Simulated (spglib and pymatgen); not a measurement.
Space group P-3m1 (No. 164); a = b = 3.7787 Å, c = 5.9423 Å, α = β = 90.00°, γ = 120.00°

| atom | site | symmetry | x | y | z |
|---|---|---|---|---|---|
| Sm | 2d | 3m. | 0.3333 | 0.6667 | 0.2484 |
| O | 2d | 3m. | 0.6667 | 0.3333 | 0.3546 |
| O | 1a | -3m. | 0.0000 | 0.0000 | 0.0000 |

All O atoms are moved by 0.15 Å along [100], the rest is kept.

Problem. Which space group has the crystal after this change?

Solution. Monoclinic, point group 2 (order 2, from 12), Pearson symbol mS10. (No energy is implied.) Sites in one of the equivalent settings:

Space group C2 (No. 5); a = 6.545 Å, b = 3.779 Å, c = 5.942 Å, α = 90.00°, β = 90.00°, γ = 90.00°

```json
[
 {"atom": "Sm", "site": "4c", "symmetry": "1", "x": "0.3333", "y": "0.0000", "z": "0.2484"},
 {"atom": "O", "site": "4c", "symmetry": "1", "x": "0.1667", "y": "0.4603", "z": "0.3546"},
 {"atom": "O", "site": "2a", "symmetry": "2", "x": "0.0000", "y": "0.9603", "z": "0.0000"}
]
```

Coordinates from mp-10733 of the Materials Project (computed, not measured). Worked out with spglib and pymatgen to 0.01 Å.
